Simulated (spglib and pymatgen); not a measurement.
A powder of TmAs is cubic.

Simulated powder pattern, Cu Kα, λ = 1.54184 Å (kinematic, ideal powder, no thermal factors, no anomalous dispersion; the 18 strongest lines at most, above 1 %, up to 2θ = 90°):

```tsv
2θ (°)	I/Imax (%)
26.97	27
31.24	100
44.77	75
53.04	14
55.60	26
65.17	12
71.87	5.6
74.04	34
82.53	26
88.79	4.6
```

Index the lines and give the lattice centring and cell parameters.

With 1/d² = (h² + k² + l²)/a², the values of sin²θ stand in the ratios 3 : 4 : 8 : 11 : 12 : 16 : 19 : 20 : 24 : 27. Centring F, a = 5.726 Å, b = 5.726 Å, c = 5.726 Å, α = 90.00°, β = 90.00°, γ = 90.00°. Lines: 26.97° (111), 31.24° (200), 44.77° (220), 53.04° (311), 55.60° (222), 65.17° (400), 71.87° (331), 74.04° (420), 82.53° (422), 88.79° (511)+(333). The structure behind the pattern has space group Fm-3m (No. 225); the lines alone need not fix it.

The structure is the DFT-relaxed one (GGA, GGA+U or r2SCAN) of Materials Project entry mp-1101. Worked out with spglib and pymatgen to 0.01 Å.
